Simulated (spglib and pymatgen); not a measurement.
A powder of CsDyO$_{2}$ is hexagonal.

Simulated powder pattern, Cu Kα, λ = 1.54184 Å (kinematic, ideal powder, no thermal factors, no anomalous dispersion; the 18 strongest lines at most, above 1 %, up to 2θ = 90°):

| 2θ (°) | I/Imax (%) |
|---|---|
| 12.95 | 6.8 |
| 26.08 | 45 |
| 29.22 | 8.3 |
| 29.96 | 24 |
| 32.08 | 100 |
| 35.36 | 32 |
| 39.56 | 13 |
| 44.46 | 8.1 |
| 49.93 | 36 |
| 51.81 | 28 |
| 53.65 | 6.2 |
| 58.90 | 29 |
| 62.25 | 15 |
| 64.29 | 5.0 |
| 74.81 | 10 |
| 76.32 | 8.6 |
| 77.81 | 13 |
| 85.18 | 13 |

**Question.** Index the lines and give the lattice centring and cell parameters.

**Answer.** Centring P, a = 3.529 Å, b = 3.529 Å, c = 13.667 Å, α = 90.00°, β = 90.00°, γ = 120.00°. Lines: 12.95° (0002), 26.08° (0004), 29.22° (1 0 -1 0), 29.96° (1 0 -1 1), 32.08° (1 0 -1 2), 35.36° (1 0 -1 3), 39.56° (1 0 -1 4)+(0006), 44.46° (1 0 -1 5), 49.93° (1 0 -1 6), 51.81° (1 1 -2 0), 53.65° (0008), 58.90° (1 1 -2 4), 62.25° (2 0 -2 2), 64.29° (2 0 -2 3), 74.81° (2 0 -2 6), 76.32° (1 0 -1 10), 77.81° (1 1 -2 8), 85.18° (2 1 -3 2). The structure behind the pattern has space group P6₃/mmc (No. 194); the lines alone need not fix it.

The structure is the DFT-relaxed one (GGA, GGA+U or r2SCAN) of Materials Project entry mp-754138. By spglib and pymatgen, symprec 0.01 Å.
